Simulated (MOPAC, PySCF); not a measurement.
C3H8O, SMILES `CC(C)O` (C–C–O–H torsion 178°), neutral singlet in the gas phase. 

Cartesian coordinates (Å):
SMILES: CC(O)C
```xyz
12

C     -1.3368     0.3313     0.1745
C      0.1037     0.3256    -0.3011
C      0.8058    -0.9962    -0.0210
O      0.7566     1.4084     0.3718
H     -1.7984     1.2990    -0.0232
H     -1.3787     0.1441     1.2493
H     -1.9134    -0.4410    -0.3369
H      0.1198     0.5144    -1.3836
H      0.8030    -1.2056     1.0505
H      0.3080    -1.8193    -0.5380
H      1.8438    -0.9695    -0.3630
H      1.6866     1.4087     0.1208
```
Charge 0, spin multiplicity 1.

All levels are single points at this geometry (B3LYP-D3(BJ)/def2-TZVP); Pople sets use spherical d functions. Orbital energies aren't observables, and empty levels follow the basis.

B3LYP/6-31G* in PySCF gives dipole (D) = 1.55.

Estimate the dipole (D) from each of these levels: B3LYP-D3(BJ)/def2-TZVP in PySCF; PBE-D3(BJ)/def2-TZVP in PySCF; B3LYP/3-21G in PySCF; B3LYP/6-311+G** in PySCF; M06-2X/6-31G* in PySCF; SVWN5/6-31G* in PySCF; HF/3-21G in PySCF; HF/6-31G* in PySCF; HF/STO-3G in PySCF; AM1 in MOPAC; PM6 in MOPAC; PM7 in MOPAC.


```tsv
level	dipole (D)
B3LYP-D3(BJ)/def2-TZVP in PySCF	1.62
PBE-D3(BJ)/def2-TZVP in PySCF	1.53
B3LYP/3-21G in PySCF	1.63
B3LYP/6-311+G** in PySCF	1.77
M06-2X/6-31G* in PySCF	1.62
SVWN5/6-31G* in PySCF	1.53
HF/3-21G in PySCF	1.92
HF/6-31G* in PySCF	1.78
HF/STO-3G in PySCF	1.44
AM1 in MOPAC	1.61
PM6 in MOPAC	2.03
PM7 in MOPAC	2.00
```
